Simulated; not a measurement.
Output of an unnamed-code run (abridged):

```
WARN the atoms were moved onto the symmetric positions of the space group found under crystal.symmetry.tolerance 1.0e-5 (fractional …
WARN output.stress: scf.convergence.dr2_threshold = 1e-7 eV (the SCF's general default) is looser than the 4e-10 eV advised for a printed stress (1e-10 eV for …
WARN output.stress: scf.exx.energy_threshold = 1e-6 eV is looser than the 4e-8 eV advised for a stress under a hybrid functional (1e-8 eV for each atom of the …
WARN dft: RAYON_NUM_THREADS=1 ignored (pool sized by the plan → 1); use --threads N
Pseudopotentials: kind: paw
Pseudopotential: Zn, paw, valence charge 12
Pseudopotential: S, paw, valence charge 6
davidson cushion auto → on  (no smearing: the cushion is to keep the highest requested band from converging to the state above it …
Crystal: 4 atoms, lattice volume = 78.247 Å³
Basis set: ecut = 420 eV, 1521 PW (Γ), exchange–correlation on 54×54×90 points (8 copies of the dense FFT grid, shifted against one another)
Bands: 22, of which v1, the nominal top of the filled ones, is band 18 counted from 1 (17 counted from 0)
Symmetry: 12 space group operations
Space group: P63mc (ITA 186), of the structure as read, at distance tolerance 4.3e-5 Å
k-points: 14 of 108 (time reversal used)
PAW frozen core: Zn, regenerated for the run's functional, and the local potential with it
PAW frozen core: S, regenerated for the run's functional, and the local potential with it
Initial density: superposition of atomic densities (neutral atoms: chi_scale 0, normalization atom), corrected by the library's trained network
Initial wavefunctions: pseudopotential atomic-orbital guess
Eigensolver: davidson
Functional: x = pbe(κ = 0.804, μ = 0.2195149727645171), c = pbe(β = 0.06672455060314922), warm-up for x = pbe(κ = 0.804, μ = 0.2195149727645171) + 0.25 (exact − pbe) at short range (hse, ω = 0.20786987370883472 Å⁻¹), c = pbe(β = [...]
   [... inner SCF lines left out ...]
SCF 1 stopped early in 3 iterations: F = -8445.435348 eV  dr2 = 2.01e-5
Functional: x = pbe(κ = 0.804, μ = 0.2195149727645171) + 0.25 (exact − pbe) at short range (hse, ω = 0.20786987370883472 Å⁻¹), c = pbe(β = 0.06672455060314922); HSE06 as pw.x's `hse` composes it (authors' and Libxc's form: `xc: wpbeh`)
Exchange kernel: α = 0.2500, screened, ω = 0.2079 Å⁻¹, Wigner–Seitz truncation, v(0) = 1045.5667 eV·Å³, q-mesh 6×6×3, nearest image of the exchange supercell L = 18.71 Å, pair-density grid 18×18×30, without the augmentation charges, whose exchange [...]
SCF 2 stopped early in 8 iterations: F = -8446.792256 eV  dr2 = 1.64e-6
hybrid outer 1: dexx = +2.216e-2 eV, tail = 7.62e-5 eV
Exchange kernel: α = 0.2500, screened, ω = 0.2079 Å⁻¹, Wigner–Seitz truncation, v(0) = 1045.5667 eV·Å³, q-mesh 6×6×3, nearest image of the exchange supercell L = 18.71 Å, pair-density grid 18×18×30, without the augmentation charges, whose exchange [...]
SCF 3 converged in 7 iterations: F = -8446.791073 eV  dr2 = 2.81e-10
hybrid outer 2: dexx = +2.380e-6 eV, tail = 2.70e-8 eV, Δε = 3.45e-3 eV (about 7.04e-5 eV left of the loop's levels), ΔF = 3.98e-4 eV/Å (tail 1.12e-4)
hybrid SCF converged: 2 outer / 15 inner (+3 warm-up), last move |dexx| = 2.38e-6 eV, tail = 2.70e-8 eV
Stability not checked (fock_operator)
Free energy (F): -8446.791070 eV
Frozen-core exchange: fock
Harris-Foulkes:  -8446.791070 eV  (|F-HF|=1.44e-10)
Internal energy: -8446.791070 eV  (E = F + TS)
E sigma→0 (E₀):  -8446.791070 eV
Fermi energy:    5.182235 eV
--- Per-component energies (eV) ---
  E_band       = -51.236641
  E_kinetic    = 476.173830
  E_local      = -4097.293549  (includes V_loc(G=0)·N_el)
  E_nonlocal   = 1294.574310
  E_hartree    = 1724.072373
  E_xc         = -373.549370
  E_vxc        = -223.823885  (∫ρ·V_xc dr)
  E_exx        = -106.484955  (= α·E_x^exact, valence–valence)
  E_paw        = -4854.559954  (= ΣΔE_a)
  E_vpaw       = -736.041272  (= ΣTr[D̂ρ^β])
  E_aug_tail   = -0.000754  (compensation charges beyond the density's cutoff)
  E_ewald      = -2510.817637
  E_core_change = 1.094637  (= ΣΔE_core)
  E_smearing   = -0.000000  (= −TS)
  E_closure    = -0.000001  (closes the sum)
  Σ components = -8446.791070   (vs F -8446.791070, Δ=1.82e-12)
--- Forces (eV/Å), atoms counted from 1 ---
  atom   1  Zn    -0.00000000    -0.00000000     0.00579673
  atom   2  Zn    -0.00000000     0.00000000     0.00579673
  atom   3  S      0.00000000    -0.00000000    -0.00581580
  atom   4  S      0.00000000     0.00000000    -0.00581580
  max |Σ_I F_I| component: 3.81e-5 eV/Å
--- Stress (GPa, compression-positive) ---
        1.694130       0.000000       0.000000
        0.000000       1.694130       0.000000
        0.000000      -0.000000       1.618614
  P = ⅓ Tr σ = 1.6690 GPa (16.690 kbar)
  The stress holds the Pulay correction. Without it, at fixed plane waves, as pw.x and ABINIT print it: P = 1.5595 GPa
--- Band table (eV; the first three rows and the last of 14) ---
  k-point 0: bands = ["-9.2206", "-8.2132", "-2.7577", "-2.7457", "-2.7457", "-2.6680", "-2.6680", "-2.3494", "-2.3494", "-2.2806", "-2.2806", "-2.0759", "-0.4955", "4.2250", "4.2250", "5.1046", "5.1822", "5.1822", "8.6345", "9.5220", "12.7699", "12.7699"]
  k-point 1: bands = ["-8.9969", "-8.4966", "-2.7311", "-2.7311", "-2.7292", "-2.6924", "-2.6924", "-2.5013", "-2.3286", "-2.3286", "-2.2941", "-2.2941", "0.8839", "3.3628", "4.4486", "4.4486", "4.9259", "4.9259", "9.8038", "9.8550", "12.7073", "12.9434"]
  k-point 2: bands = ["-9.0220", "-8.1084", "-2.7361", "-2.7162", "-2.7131", "-2.6349", "-2.6207", "-2.3705", "-2.3491", "-2.3233", "-2.2733", "-2.0212", "-0.2251", "2.9303", "3.8040", "3.8235", "4.8441", "4.9413", "9.7738", "10.4979", "12.2278", "13.2765"]
  k-point 13: bands = ["-7.9563", "-7.9563", "-2.6443", "-2.5818", "-2.5818", "-2.5123", "-2.3757", "-2.3757", "-2.3497", "-2.3407", "-1.9410", "-1.9410", "0.1861", "0.1861", "1.4610", "2.3634", "3.5012", "3.5012", "11.3314", "11.3314", "11.5642", "13.6412"]
```

The structure:

```
CELL_PARAMETERS angstrom
      3.80580     0.00000     0.00000
     -1.90290     3.29592     0.00000
      0.00000     0.00000     6.23798
ATOMIC_POSITIONS crystal
  Zn 0.33333 0.66667 0.00014
  Zn 0.66667 0.33333 0.50014
  S  0.33333 0.66667 0.37486
  S  0.66667 0.33333 0.87486
```

Problem. Reconstruct the input of this run.

Solution. Other spellings and defaults could give the same log, and not every line can be read from it. The input that was run (DFT, HSE06, plane waves, default PAW files made with PBE):

Input for the unnamed code:
```yaml
crystal:
  lattice:
    - [3.80580000, 0.00000000, 0.00000000]
    - [-1.90290000, 3.29591900, 0.00000000]
    - [0.00000000, 0.00000000, 6.23798000]
  atoms:
    - { symbol: Zn, position: [0.33333300, 0.66666700, 0.00014000] }
    - { symbol: Zn, position: [0.66666700, 0.33333300, 0.50014000] }
    - { symbol: S, position: [0.33333300, 0.66666700, 0.37486000] }
    - { symbol: S, position: [0.66666700, 0.33333300, 0.87486000] }
basis:
  ecutwfc: 420.0
kpoints:
  mp_grid:
    grid: [6, 6, 3]
hamiltonian:
  xc: hse06
  pseudopotentials:
    kind: paw
scf:
  occupations:
    method: fixed
output:
  forces: true
  eigenvalues: true
  stress: true
```

The starting cell comes from a database of computed structures (which also holds hypothetical and non-ambient phases and stackings), without a prior relaxation at this level. The unnamed code's pressure includes its estimate of the finite-basis (Pulay) stress.

The unnamed code is a program for electronic structure.
